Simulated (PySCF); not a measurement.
Isomers of C2H2O2. All species are isolated molecules in the gas phase. One relaxed conformer stands for each flexible species; it need not be the lowest. Strings in code marks are SMILES.

The vertical ionisation energy (Delta-SCF) from two functionals at the same geometries (B3LYP-D3(BJ)/def2-TZVP), both in PySCF: PBE-D3(BJ)/def2-TZVP and B3LYP-D3(BJ)/def2-TZVP. B3LYP has the VWN-RPA correlation part, as in Gaussian. Delta-SCF ions had no search for a lower state. 

```json
[
 {"species": "`O=C=CO`", "PBE-D3(BJ)/def2-TZVP (eV)": "9.15", "B3LYP-D3(BJ)/def2-TZVP (eV)": "9.32"},
 {"species": "`C(C=O)=O` (O–C–C–O torsion 180°)", "PBE-D3(BJ)/def2-TZVP (eV)": "9.91", "B3LYP-D3(BJ)/def2-TZVP (eV)": "10.40"},
 {"species": "`O=C1CO1`", "PBE-D3(BJ)/def2-TZVP (eV)": "10.75", "B3LYP-D3(BJ)/def2-TZVP (eV)": "10.99"}
]
```

Over these rows, drawn at random from the members with no instability flagged (it was tested for open shells, ions and some series alone), PBE minus B3LYP-D3(BJ): mean -0.30 eV, from -0.49 eV to -0.18 eV.
